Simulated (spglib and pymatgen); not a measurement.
The cell below is in an arbitrary setting: basis, origin, orientation and order of atoms are not standard.

```cif
data_DyGe2Mn2
_chemical_formula_sum 'Dy1 Ge2 Mn2'
_space_group_name_H-M_alt 'P 1'
_space_group_IT_number 1
_cell_length_a 6.19257
_cell_length_b 6.19257
_cell_length_c 6.19257
_cell_angle_alpha 38.374
_cell_angle_beta 141.626
_cell_angle_gamma 124.607
loop_
_space_group_symop_operation_xyz
  'x, y, z'
loop_
_atom_site_label
_atom_site_type_symbol
_atom_site_fract_x
_atom_site_fract_y
_atom_site_fract_z
_atom_site_occupancy
Dy1 Dy 0.48691 0.48888 0.21018 1
Ge1 Ge 0.09975 0.87604 0.21018 1
Ge2 Ge 0.87407 0.10172 0.21018 1
Mn1 Mn 0.23691 0.23888 0.71018 1
Mn2 Mn 0.73691 0.73888 0.71018 1
```

**Question.** Reduce this cell to its standard setting and name the space group.

**Answer.** Tetragonal, point group 4/mmm, Pearson symbol tI10; the primitive cell holds 5 atoms. Sites, in one of the equivalent choices of origin:

Space group I4/mmm (No. 139); a = b = 4.0704 Å, c = 10.9661 Å, α = β = γ = 90.00°

| atom | site | symmetry | x | y | z |
|---|---|---|---|---|---|
| Dy | 2a | 4/mmm | 0.0000 | 0.0000 | 0.0000 |
| Mn | 4d | -4m2 | 0.0000 | 0.5000 | 0.2500 |
| Ge | 4e | 4mm | 0.0000 | 0.0000 | 0.3872 |

The structure is the DFT-relaxed one (GGA, GGA+U or r2SCAN) of Materials Project entry mp-21000. (spglib and pymatgen; tolerance 0.01 Å.)
